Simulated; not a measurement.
# Relaxation of the atoms of Mg6NiBi (P1, 8 atoms in the cell) at several settings

```
CELL_PARAMETERS angstrom
      4.86060     0.00000     0.00000
      0.00000     3.23525     5.36998
      0.00000    -3.23525     5.36998
ATOMIC_POSITIONS crystal
  Mg 0.49690 0.83662 0.33731
  Mg 0.50583 0.34342 0.82785
  Mg 0.99835 0.68952 0.13350
  Mg 0.00591 0.13381 0.69040
  Mg 0.99432 0.67541 0.67584
  Mg 0.00032 0.15564 0.16326
  Ni 0.49875 0.83338 0.83537
  Bi 0.49962 0.33219 0.33645
```

Base: PBEsol, PAW files made with PBE. Its settings: basis.ecutwfc = 30.9 Ry; kpoints.mp_grid.grid = 5 4 4; hamiltonian.xc = pbesol; hamiltonian.pseudopotentials = {kind: paw} (the program's default PAW files); scf.occupations.method = cold; scf.occupations.width = 0.01 Ry. Starting volume 21.11 Å³ per atom.

Each line gives the change from the base single point and the result:

- atoms moved at random; scf.convergence.dr2_threshold: default (1e-07 eV) → 0.001 eV; relax: default → atoms; relax.f_tol: default → 0.03 eV/Å: pressure -0.64 GPa; largest force (vector length) 0.006 eV/Å; relaxation steps 14; free energy against the base single point -6.5 meV/atom.
- atoms moved at random; relax: default → atoms; relax.f_tol: default → 0.1 eV/Å: pressure -1.04 GPa; largest force (vector length) 0.029 eV/Å; relaxation steps 3; free energy against the base single point -1.4 meV/atom.
- relax: default → atoms: pressure -0.64 GPa; largest force (vector length) 0.006 eV/Å; relaxation steps 14; free energy against the base single point -6.5 meV/atom.

The starting cell comes from a database of computed structures (which also holds hypothetical and non-ambient phases and stackings), without a prior relaxation at this level. Its atoms were displaced at random from the sites of space group no. 38. Spin polarisation is off. The program's pressure includes its estimate of the finite-basis (Pulay) stress.

Keys are those of the program.
